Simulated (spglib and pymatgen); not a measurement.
# Rb2Bi2O5 in P4/mmm

```cif
data_Bi2O5Rb2
_chemical_formula_sum 'Rb2 Bi2 O5'
_space_group_name_H-M_alt 'P4/mmm'
_space_group_IT_number 123
_space_group_name_Hall '-P 4 2'
_cell_length_a 4.33298
_cell_length_b 4.33298
_cell_length_c 8.82501
_cell_angle_alpha 90.000
_cell_angle_beta 90.000
_cell_angle_gamma 90.000
loop_
_atom_site_label
_atom_site_type_symbol
_atom_site_symmetry_multiplicity
_atom_site_Wyckoff_symbol
_atom_site_fract_x
_atom_site_fract_y
_atom_site_fract_z
_atom_site_occupancy
Rb1 Rb 1 a 0.00000 0.00000 0.00000 1
Rb2 Rb 1 b 0.00000 0.00000 0.50000 1
Bi1 Bi 2 h 0.50000 0.50000 0.26315 1
O1 O 4 i 0.00000 0.50000 0.23261 1
O2 O 1 d 0.50000 0.50000 0.50000 1
```

**Question.** Do the factor-group analysis of the Γ-point phonons.

**Answer.** Point group 4/mmm, 9 atoms in the primitive cell, 27 modes. Γ = 2A1g + B1g + 3Eg + 5A2u + B2u + 6Eu. Acoustic: A2u + Eu. IR active: 4A2u + 5Eu. Raman active: 2A1g + B1g + 3Eg. Silent: B2u. (Labels as in phonopy's character tables, standard setting.)

Structure: Materials Project mp-975106, relaxed with DFT. Worked out with spglib and pymatgen to 0.01 Å.
